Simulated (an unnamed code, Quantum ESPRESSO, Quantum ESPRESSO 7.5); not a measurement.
# Band edges of 1T-GeClBr, 1 layer under strain

Wanted: deformation of the bands of 1T-GeClBr, 1 layer, driven from Python.

Program: Quantum ESPRESSO 7.5. Level of theory: plane-wave DFT, PBE, GBRV ultrasoft pseudopotentials (geometry by the unnamed code with PAW datasets; geometry under PBE). Results are calculated unless marked as measured.

**1. The starting structure**

The cell holds 3 atoms: 1 Br, 1 Ge and 1 Cl. Its edges and angles: a = 3.164 Å, b = 3.164 Å, c = 17.684 Å, α = 90.0°, β = 90.0°, γ = 120.0°. It derives from GeClBr. Vacuum lies along c.

This sheet is a model structure: its symmetry is held, and its stability is not tested here.

**2. Geometry from the unnamed code**

The geometry comes first, from a plane-wave PAW code, so that the later runs on this slab share one structure.

input.yaml

```yaml
crystal:
  lattice:
    - [3.16364, 0.0, 0.0]
    - [-1.58182, 2.7397926084, 0.0]
    - [0.0, 0.0, 17.6844938982]
  atoms:
    - { symbol: Br, position: [0.6666666667, 0.3333333333, 0.4241003471] }
    - { symbol: Ge, position: [0.0, 0.0, 0.5086068316] }
    - { symbol: Cl, position: [0.3333333333, 0.6666666667, 0.5758996529] }
kpoints:
  mp_grid: { grid: [12, 12, 1] }
hamiltonian:
  xc: pbe
scf:
  occupations: { method: fermi_dirac, width: 0.05 }
  convergence: { dr2_threshold: 1.0e-08 }
efield:
  axis: 3
  dipole_correction: true
  ramp_position: 0.97
  ramp_width: 0.04
relax:
  f_tol: 0.01
  cell: { fix: [c, alpha, beta] }
output:
  write_potential: true
  write_density: true
  volumetric_format: npy
```

Command:

```
$ dft run input.yaml --threads 2 --pin off --max-ram 4096MiB --backend cpu --events-out ev --progress --plain --runs-dir out
```

Numbers of over 12 decimals in the logs are rounded to 6 here.

The log of the run:

```text
Warning: relax.cell: scf.convergence.dr2_threshold = 1e-8 eV is looser than the 3e-10 eV advised for a relaxation that steers and ends on the stress (1e-10 eV for each atom of the cell: 3). What an SCF threshold leaves in a stress goes as its square root, and in the free energy as the threshold itself, and one threshold admits the most on a small cell: [figures from the program's tests cut] Set scf.convergence.dr2_threshold to 3e-10 eV or tighter. The threshold is an SCF's pass mark: one that does not reach it within its budget of iterations ends unconverged, or closes short of it on a stop that the run arms, and scf.convergence.dr2_threshold's page says what that costs each kind of run
Engine: dft, aarch64-unknown-linux-gnu
Pseudopotentials: kind: paw
Pseudopotential: Br, paw, valence charge 7, recommended cutoff 420 eV (normal), Br.paw
Pseudopotential: Ge, paw, valence charge 14, recommended cutoff 420 eV (normal), Ge.paw
Pseudopotential: Cl, paw, valence charge 7, recommended cutoff 420 eV (normal), Cl.paw
Functional definition: PBE
  parameter kappa = 0.804
  parameter beta = 0.066725
  exchange = pbe_x(kappa = kappa, mu = beta*pi^2/3)
  correlation = pbe_c(beta = beta)
Crystal: 3 atoms, lattice volume = 153.284 Å³
Basis set: ecut = 420 eV, 2987 PW (Γ), exchange–correlation on 48×48×240 points (8 copies of the dense FFT grid, shifted against one another)
Bands: 18, of which v1, the nominal top of the filled ones, is band 14 counted from 1 (13 counted from 0)
Symmetry: 6 space group operations
Space group: P3m1 (ITA 156), of the structure as read, at distance tolerance 5.4e-5 Å
k-points: 19 of 144 (time reversal used)
Non-local potential: Br, projectors of the file, l = 0: 2, l = 1: 2, l = 2: 2
Non-local potential: Ge, projectors of the file, l = 0: 2, l = 1: 2, l = 2: 3, l = 3: 1
Non-local potential: Cl, projectors of the file, l = 0: 2, l = 1: 2, l = 2: 2
PAW form: soft (Blöchl's): semilocal exchange-correlation on the pseudo side does not see the compensation charge
PAW one-centre angular grid: Br, 110 points (default); XC on 64 Gauss nodes
PAW one-centre angular grid: Ge, 590 points (default); XC on 64 Gauss nodes
PAW one-centre angular grid: Cl, 110 points (default); XC on 64 Gauss nodes
Initial density: superposition of atomic densities (neutral atoms: chi_scale 0, normalization atom), corrected by the library's trained network
Initial wavefunctions: pseudopotential atomic-orbital guess
Functional: x = pbe(κ = 0.804, μ = 0.219515), c = pbe(β = 0.066725)
SCF iter   1: F=—  HF=-8154.057370 eV  |F-HF|=—  |Δ(HF+E_count)|=         —  Δρ=3.50e-3  dr2=2.05e-2  ethr=1.77e-3  p=0.004 e·Å  D=4.47e-3 V/Å  ΔV_dip=-0.08 eV  dr2_dipole=6.37e-6  V_vac-E_F(+/−)=1.85/1.93 eV  ⟨swp⟩=9.9  Hψ=2372  notcnv=0
efield: sawtooth ramp at fractional position 0.9700 (set: `efield.ramp_position`, or a place that a band, a saddle search or an elastic batch's reference lends), width 0.0400; the density the first Hamiltonian is built on has a dipole p = 0.004 e·Å; the dipole correction subtracts the counter field D = 4.47e-3 V/Å, which shifts the + side's vacuum level by -0.08 eV against the − side's; the planar-averaged density in the ramp window peaks in size at 4.3e-5 e/Å³
preconditioner: auto → none  [insulator: Δε(μ)=1.328 eV  Ē_g=18.715 eV  σ=0.050 eV  W_gap=1.00  n_scr=10 (ndim 8)  ℏωp=15.9 eV  f_vac=0.651  D(μ)=0.00/eV (n_scr^D=0)  ε∞_Penn≈1.7]
SCF iter   2: F=—  HF=-8154.056140 eV  |F-HF|=—  |Δ(HF+E_count)|=   1.23e-3  Δρ=2.00e-3  dr2=8.23e-3  ethr=7.31e-5  p=0.002 e·Å  D=2.53e-3 V/Å  ΔV_dip=-0.04 eV  dr2_dipole=1.26e-3  V_vac-E_F(+/−)=2.11/2.16 eV  ⟨swp⟩=2.8  Hψ=858  notcnv=0
SCF iter   3: F=—  HF=-8154.059502 eV  |F-HF|=—  |Δ(HF+E_count)|=   3.36e-3  Δρ=1.81e-3  dr2=3.13e-2  ethr=2.94e-5  p=0.021 e·Å  D=2.47e-2 V/Å  ΔV_dip=-0.44 eV  dr2_dipole=8.22e-3  V_vac-E_F(+/−)=1.88/2.31 eV  ⟨swp⟩=3.4  Hψ=747  notcnv=0  recentre
SCF iter   4: F=—  HF=-8154.056774 eV  |F-HF|=—  |Δ(HF+E_count)|=   2.73e-3  Δρ=9.58e-4  dr2=6.70e-3  ethr=2.94e-5  p=0.004 e·Å  D=4.89e-3 V/Å  ΔV_dip=-0.09 eV  dr2_dipole=2.13e-3  V_vac-E_F(+/−)=2.06/2.14 eV  ⟨swp⟩=2.5  Hψ=529  notcnv=0
SCF iter   5: F=—  HF=-8154.056691 eV  |F-HF|=—  |Δ(HF+E_count)|=   8.30e-5  Δρ=3.25e-4  dr2=9.43e-5  ethr=2.39e-5  p=0.012 e·Å  D=1.39e-2 V/Å  ΔV_dip=-0.25 eV  dr2_dipole=8.18e-7  V_vac-E_F(+/−)=2.03/2.28 eV  ⟨swp⟩=2.0  Hψ=481  notcnv=0
SCF iter   6: F=—  HF=-8154.056843 eV  |F-HF|=—  |Δ(HF+E_count)|=   1.52e-4  Δρ=8.39e-5  dr2=1.86e-5  ethr=3.37e-7  p=0.013 e·Å  D=1.56e-2 V/Å  ΔV_dip=-0.28 eV  dr2_dipole=5.15e-7  V_vac-E_F(+/−)=2.03/2.31 eV  ⟨swp⟩=2.3  Hψ=664  notcnv=0
SCF iter   7: F=—  HF=-8154.056841 eV  |F-HF|=—  |Δ(HF+E_count)|=   2.20e-6  Δρ=3.33e-5  dr2=6.18e-6  ethr=6.64e-8  p=0.013 e·Å  D=1.54e-2 V/Å  ΔV_dip=-0.27 eV  dr2_dipole=9.45e-7  V_vac-E_F(+/−)=2.04/2.31 eV  ⟨swp⟩=2.7  Hψ=578  notcnv=0
SCF iter   8: F=—  HF=-8154.056806 eV  |F-HF|=—  |Δ(HF+E_count)|=   3.49e-5  Δρ=1.56e-5  dr2=1.07e-6  ethr=2.21e-8  p=0.013 e·Å  D=1.57e-2 V/Å  ΔV_dip=-0.28 eV  dr2_dipole=1.11e-7  V_vac-E_F(+/−)=2.03/2.31 eV  ⟨swp⟩=2.0  Hψ=412  notcnv=0
SCF iter   9: F=—  HF=-8154.056806 eV  |F-HF|=—  |Δ(HF+E_count)|=   1.74e-7  Δρ=4.62e-6  dr2=6.17e-8  ethr=3.83e-9  p=0.013 e·Å  D=1.58e-2 V/Å  ΔV_dip=-0.28 eV  dr2_dipole=8.03e-9  V_vac-E_F(+/−)=2.03/2.31 eV  ⟨swp⟩=2.1  Hψ=456  notcnv=0
SCF iter  10: F=-8154.056806 eV  HF=-8154.056806 eV  |F-HF|=4.59e-10  |Δ(HF+E_count)|=   4.02e-9  Δρ=5.57e-7  dr2=5.76e-10  ethr=3.57e-11  p=0.013 e·Å  D=1.58e-2 V/Å  ΔV_dip=-0.28 eV  dr2_dipole=1.81e-11  V_vac-E_F(+/−)=2.03/2.31 eV  ⟨swp⟩=8.8  Hψ=2835  notcnv=0
SCF 1 converged in 10 iterations: F = -8154.056806 eV  dr2 = 5.76e-10
  greatest PAW one-centre occupation: 0.999 electrons in one spin orbital (limit 2), on the Ge atom at site 1 (counted from 0), in its partial waves of l = 2
relax step   1: F+E_penalty+E_count = -8154.05680568 eV  Δ(F+E_penalty+E_count) = +0.000e0 eV  max|allowed force component| = 7.065e0 eV/Å  Δτ_max = 0.0000 Å  P = +22.566 GPa  Ω = 153.284 Å³  fix = [c, alpha, beta]  reactions: c +18.049 GPa  (10 SCF iters, accepted)
Crystal: 3 atoms, lattice volume = 167.268 Å³
Basis set: ecut = 420 eV, 3335 PW (Γ), exchange–correlation on 48×48×240 points (8 copies of the dense FFT grid, shifted against one another)
Initial density: handed on by an earlier stage of this run
Initial wavefunctions: those handed on with the density
iter 1 solved again at ethr=1.11e-3 eV; its pass at ethr=3.10e-3 eV (dr2=3.11e-1 eV) is discarded
[...]
relax step   8: F+E_penalty+E_count = -8159.62339799 eV  Δ(F+E_penalty+E_count) = -1.023e-1 eV  max|allowed force component| = 5.110e-3 eV/Å  Δτ_max = 0.0000 Å  P = +0.637 GPa  Ω = 223.692 Å³  fix = [c, alpha, beta]  reactions: c +0.009 GPa  stress off target by 9.51e-1 GPa on what of the cell is left free  SCF on the basis re-selected at this cell (its energy is not comparable with the rows above)  (9 SCF iters)
relax step   9: F+E_penalty+E_count = -8159.66656842 eV  Δ(F+E_penalty+E_count) = -4.317e-2 eV  max|allowed force component| = 1.749e-2 eV/Å  Δτ_max = 0.0449 Å  P = +0.339 GPa  Ω = 233.590 Å³  energy of the carried Pulay correction = -3.400e-4 eV  fix = [c, alpha, beta]  reactions: c +0.030 GPa  (7 SCF iters, accepted)
relax step  10: F+E_penalty+E_count = -8159.68332195 eV  Δ(F+E_penalty+E_count) = -1.675e-2 eV  max|allowed force component| = 5.046e-4 eV/Å  Δτ_max = 0.0444 Å  P = +0.035 GPa  Ω = 244.350 Å³  energy of the carried Pulay correction = -9.359e-4 eV  fix = [c, alpha, beta]  reactions: c +0.005 GPa  (7 SCF iters, accepted)
relax step  11: F+E_penalty+E_count = -8159.68345607 eV  Δ(F+E_penalty+E_count) = -1.341e-4 eV  max|allowed force component| = 3.320e-4 eV/Å  Δτ_max = 0.0058 Å  P = +0.004 GPa  Ω = 245.663 Å³  energy of the carried Pulay correction = -1.017e-3 eV  fix = [c, alpha, beta]  reactions: c +0.006 GPa  (6 SCF iters, accepted)
iter 1 solved again at ethr=4.33e-7 eV; its pass at ethr=3.10e-3 eV (dr2=1.21e-4 eV) is discarded
SCF iter   1: F=—  HF=-8159.657072 eV  |F-HF|=—  |Δ(HF+E_count)|=         —  Δρ=7.02e-4  dr2=3.70e-5  ethr=4.33e-7  p=-0.021 e·Å  D=-1.58e-2 V/Å  ΔV_dip=0.28 eV  dr2_dipole=1.42e-7  V_vac-E_F(+/−)=5.64/5.36 eV  ⟨swp⟩=3.2  Hψ=2961  notcnv=0
efield: sawtooth ramp at fractional position 0.9700 (set: `efield.ramp_position`, or a place that a band, a saddle search or an elastic batch's reference lends), width 0.0400; the density the first Hamiltonian is built on has a dipole p = -0.021 e·Å; the dipole correction subtracts the counter field D = -1.58e-2 V/Å, which shifts the + side's vacuum level by +0.28 eV against the − side's; the planar-averaged density in the ramp window peaks in size at 7.1e-6 e/Å³
preconditioner: auto → Resta (q_TF=auto, 1.900 Å⁻¹)  ε∞=2.0  [insulator: Δε(μ)=2.531 eV  Ē_g=9.999 eV  σ=0.050 eV  W_gap=1.00  n_scr=28 (ndim 8)  ℏωp=10.1 eV  f_vac=0.642  D(μ)=0.00/eV (n_scr^D=0)  ε∞_Penn≈2.0  vacuum switching on, ρ_ref=7.3e-3 e/Å³]
SCF iter   2: F=—  HF=-8159.675641 eV  |F-HF|=—  |Δ(HF+E_count)|=   1.86e-2  Δρ=3.52e-4  dr2=1.18e-5  ethr=1.32e-7  p=-0.021 e·Å  D=-1.56e-2 V/Å  ΔV_dip=0.28 eV  dr2_dipole=3.48e-7  V_vac-E_F(+/−)=5.64/5.36 eV  ⟨swp⟩=2.3  Hψ=595  notcnv=0
SCF iter   3: F=—  HF=-8159.682165 eV  |F-HF|=—  |Δ(HF+E_count)|=   6.52e-3  Δρ=1.51e-4  dr2=3.18e-6  ethr=4.22e-8  p=-0.022 e·Å  D=-1.59e-2 V/Å  ΔV_dip=0.28 eV  dr2_dipole=3.79e-7  V_vac-E_F(+/−)=5.64/5.36 eV  ⟨swp⟩=2.1  Hψ=549  notcnv=0
SCF iter   4: F=—  HF=-8159.684038 eV  |F-HF|=—  |Δ(HF+E_count)|=   1.87e-3  Δρ=3.27e-5  dr2=4.10e-6  ethr=1.13e-8  p=-0.021 e·Å  D=-1.56e-2 V/Å  ΔV_dip=0.28 eV  dr2_dipole=9.67e-7  V_vac-E_F(+/−)=5.64/5.36 eV  ⟨swp⟩=2.3  Hψ=544  notcnv=0
SCF iter   5: F=—  HF=-8159.684125 eV  |F-HF|=—  |Δ(HF+E_count)|=   8.78e-5  Δρ=9.98e-6  dr2=1.33e-7  ethr=1.13e-8  p=-0.021 e·Å  D=-1.58e-2 V/Å  ΔV_dip=0.28 eV  dr2_dipole=2.01e-8  V_vac-E_F(+/−)=5.64/5.36 eV  ⟨swp⟩=1.7  Hψ=399  notcnv=0
SCF iter   6: F=—  HF=-8159.684142 eV  |F-HF|=—  |Δ(HF+E_count)|=   1.71e-5  Δρ=1.85e-6  dr2=1.11e-8  ethr=4.75e-10  p=-0.021 e·Å  D=-1.58e-2 V/Å  ΔV_dip=0.28 eV  dr2_dipole=9.78e-11  V_vac-E_F(+/−)=5.64/5.36 eV  ⟨swp⟩=2.1  Hψ=462  notcnv=0
SCF iter   7: F=-8159.684143 eV  HF=-8159.684143 eV  |F-HF|=7.24e-9  |Δ(HF+E_count)|=   7.26e-7  Δρ=6.32e-7  dr2=2.45e-9  ethr=3.57e-11  p=-0.021 e·Å  D=-1.58e-2 V/Å  ΔV_dip=0.28 eV  dr2_dipole=2.11e-11  V_vac-E_F(+/−)=5.64/5.36 eV  ⟨swp⟩=12.2  Hψ=2518  notcnv=0
SCF 12 converged in 7 iterations: F = -8159.684143 eV  dr2 = 2.45e-9
relax step  12: F+E_penalty+E_count = -8159.68414322 eV  Δ(F+E_penalty+E_count) = -6.872e-4 eV  max|allowed force component| = 2.518e-4 eV/Å  Δτ_max = 0.0000 Å  P = +0.001 GPa  Ω = 245.663 Å³  fix = [c, alpha, beta]  reactions: c +0.000 GPa  stress off target by 1.41e-3 GPa on what of the cell is left free  SCF on the basis re-selected at this cell (its energy is not comparable with the rows above)  (7 SCF iters)
basis re-selected at this cell: Δ(F+E_penalty+E_count) = -6.872e-4 eV, ΔP = -0.003 GPa vs the last step (what re-selecting the basis moved, of the pressure what is left beyond the Pulay correction that the steps carried, after the strain that the cell walked since its last selection, with what the two solves' SCF thresholds leave and, on support functions, any second-order correction that the steps lacked; it is no m [...]
WARN: The input density's exchange-correlation potential varies sharply where the density is thin. Do not read a vacuum level from v_tot or v_xc, or from such a field of the output density. On a cell that repeats whose density bears no net charge and no dipole along the vacuum's axis use v_es (v_loc + v_h of the components); under efield.dipole_correction with no amplitude use v_es + v_field, which holds any external [...]
SCF converged after 7 iterations
Free energy (F): -8159.684143 eV
Harris-Foulkes:  -8159.684143 eV  (|F-HF|=7.24e-9)
Internal energy: -8159.684143 eV  (E = F + TS)
E sigma→0 (E₀):  -8159.684143 eV
Fermi energy:    -2.117935 eV
Dipole field:    D = -0.015772 V/Å  (p = -0.021412 e·Å, saw-weighted, corrected)
Work function:   Φ+ = 5.6389 eV   Φ− = 5.3599 eV
Levels:          The Fermi level and band energies are counted from a zero that moves with the ramp; work functions are not
--- Per-component energies (eV) ---
  E_band       = -427.081527
  E_kinetic    = 400.385211
  E_local      = -11829.830068  (includes V_loc(G=0)·N_el)
  E_nonlocal   = 510.069583
  E_hartree    = 5542.909491
  E_xc         = -445.304123
  E_vxc        = -287.268432  (∫ρ·V_xc dr)
  E_paw        = -4917.647545  (= ΣΔE_a)
  E_vpaw       = -306.363481  (= ΣTr[D̂ρ^β])
  E_aug_tail   = 0.000381  (compensation charges beyond the density's cutoff)
  E_efield     = 0.000169  (sawtooth field / dipole correction)
  E_vefield    = 0.108931  (∫n·V_field dr)
  E_ewald      = 2579.732758
  E_smearing   = -0.000000  (= −TS)
  E_closure    = 0.000000  (closes the sum)
  Σ components = -8159.684143   (vs F -8159.684143, Δ=0.00e0)
--- Forces (eV/Å), atoms counted from 1 ---
  atom   1  Br     0.00000000     0.00000000     0.00006954
  atom   2  Ge     0.00000000     0.00000000    -0.00025258
  atom   3  Cl     0.00000000    -0.00000000     0.00018058
  max |Σ_I F_I| component: 2.46e-6 eV/Å
--- Stress (GPa, compression-positive) ---
        0.001414      -0.000000       0.000000
        0.000000       0.001414      -0.000000
        0.000000      -0.000000       0.000117
  P = ⅓ Tr σ = 0.0010 GPa (0.010 kbar)
--- Band table (eV; the first three rows and the last of 19) ---
  k-point 0: bands = [... 10 lower, -5.0126, -4.5322, -4.5322, -4.0143, -0.9348, 0.3605, 0.3605, 2.7716]
  k-point 1: bands = [... 10 lower, -5.0020, -4.7965, -4.5457, -3.7931, -0.7052, 0.3009, 0.4359, 2.8865]
  k-point 2: bands = [... 10 lower, -5.2487, -4.9609, -4.5892, -3.5659, -0.3414, 0.4075, 0.6252, 3.1467]
  k-point 18: bands = [... 10 lower, -6.3961, -5.0509, -4.9283, -3.4638, 0.8978, 1.0910, 1.4047, 5.0776]
--- Relaxed structure (10 steps of the walk, 10 accepted, 2 SCFs on fresh bases) ---
  F+E_penalty+E_count = -8159.68414322 eV   max|allowed force component| = 2.518e-4 eV/Å   (the final SCF, on the basis selected at the relaxed cell)
  cell:  # Å, volume = 245.6625 Å³
    - [4.005049, 0, 0]
    - [-2.002525, 3.468474, 0]
    - [0, 0, 17.6844938982]
  atoms:
    - { symbol: Br, position: [0.666667, 0.333333, 0.413979] }
    - { symbol: Ge, position: [0, 0, 0.507013] }
    - { symbol: Cl, position: [0.333333, 0.666667, 0.587615] }
```

The job ended after 29 s (2 threads of Arm Neoverse V2, shared host; peak memory 0.53 GiB).

The steps of the relaxation:

```csv
step,energy less that of the first step (eV),largest force component (eV/Å),pressure (GPa),volume (Å³)
1,0.0000,7.0647,22.57,153.28
2,-3.3536,3.8897,11.39,167.27
3,-4.8278,1.2134,4.82,183.22
4,-5.2860,0.3794,2.11,200.32
5,-5.4530,0.0878,0.47,217.74
6,-5.4642,0.0170,-0.06,224.07
7,-5.4643,0.0054,-0.05,223.69
8*,-5.5666,0.0051,0.64,223.69
9,-5.6098,0.0175,0.34,233.59
10,-5.6265,0.0005,0.03,244.35
11,-5.6267,0.0003,0.00,245.66
12*,-5.6273,0.0003,0.00,245.66
```

Relaxation steps marked * repeat the geometry before them on a plane-wave basis chosen anew for their cell, so energy and pressure can jump there.

```csv
cell as run,before,after,change
a (Å),3.164,4.005,+26.6 %
b (Å),3.164,4.005,+26.6 %
```

The atoms that moved most (Å, along periodic axes as changes of fractional coordinates times the final cell, across vacuum about the mean position):

```csv
atom,dx,dy,dz,length
Cl3,0.000,0.000,0.207,0.207
Br1,0.000,0.000,-0.179,0.179
Ge2,0.000,0.000,-0.028,0.028
```

Final coordinates:

```cif
data_structure
_symmetry_space_group_name_H-M 'P 1'
_symmetry_Int_Tables_number 1
_cell_length_a 4.0050
_cell_length_b 4.0050
_cell_length_c 17.6845
_cell_angle_alpha 90.000
_cell_angle_beta 90.000
_cell_angle_gamma 120.000
_cell_volume 245.66
loop_
_atom_site_label
_atom_site_type_symbol
_atom_site_fract_x
_atom_site_fract_y
_atom_site_fract_z
_atom_site_occupancy
Br1 Br 0.66667 0.33333 0.41398 1
Ge2 Ge 0.00000 0.00000 0.50701 1
Cl3 Cl 0.33333 0.66667 0.58761 1
```

Numbers from this step:

```
free energy                                                      : -8159.6841 eV
Fermi energy                                                     : -2.118 eV
gap by band count                                                : 2.529 eV
symmetry operations                                              : 6
dipole along the normal                                          : -0.02141 e·Å
vacuum level at the upper face over a Fermi level inside the gap : 5.639 eV
vacuum level at the lower face over a Fermi level inside the gap : 5.360 eV
```

(Continued in part 2 of 2.)

[Logs are printed without paths, hosts, clocks, repeated set-up lines and the standing remarks that a program may print on its own settings, such as how far it seeks lower states.]

[Hosts, paths, dates, database ids (printed as entryN), source tags and the programs' standing remarks are cut or masked in the printed files.]

[Maps of the electrostatic potential energy from the unnamed code leave out the sawtooth potential of an applied field or a dipole correction, so their vacuum need not be flat; planar profiles and work functions include it.]
